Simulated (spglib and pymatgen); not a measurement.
**Li2Mg structure problem**

A powder of Li₂Mg is hexagonal.

Simulated powder pattern, Cu Kα, λ = 1.54184 Å (kinematic, ideal powder, no thermal factors, no anomalous dispersion; the 18 strongest lines at most, above 1 %, up to 2θ = 90°):

| 2θ (°) | I/Imax (%) |
|---|---|
| 11.47 | 100 |
| 23.05 | 20 |
| 33.62 | 17 |
| 34.13 | 31 |
| 34.88 | 20 |
| 35.63 | 9.2 |
| 38.02 | 71 |
| 41.16 | 6.2 |
| 44.93 | 14 |
| 49.22 | 11 |
| 53.97 | 8.2 |
| 60.12 | 12 |
| 61.43 | 7.0 |
| 64.62 | 14 |
| 65.27 | 5.8 |
| 70.97 | 3.3 |
| 71.42 | 13 |
| 73.38 | 9.2 |

Q: Assign Miller indices and find the cell.

A: Centring P, a = b = 3.078 Å, c = 15.434 Å, α = β = 90.00°, γ = 120.00°. Lines: 11.47° (0002), 23.05° (0004), 33.62° (1 0 -1 0), 34.13° (1 0 -1 1), 34.88° (0006), 35.63° (1 0 -1 2), 38.02° (1 0 -1 3), 41.16° (1 0 -1 4), 44.93° (1 0 -1 5), 49.22° (1 0 -1 6), 53.97° (1 0 -1 7), 60.12° (1 1 -2 0), 61.43° (1 1 -2 2), 64.62° (1 0 -1 9), 65.27° (1 1 -2 4), 70.97° (2 0 -2 1), 71.42° (1 1 -2 6), 73.38° (2 0 -2 3). The structure behind the pattern has space group P6₃/mmc (No. 194); the lines alone need not fix it.

Coordinates from mp-977207 of the Materials Project (computed, not measured). Analysis: spglib and pymatgen, 0.01 Å.
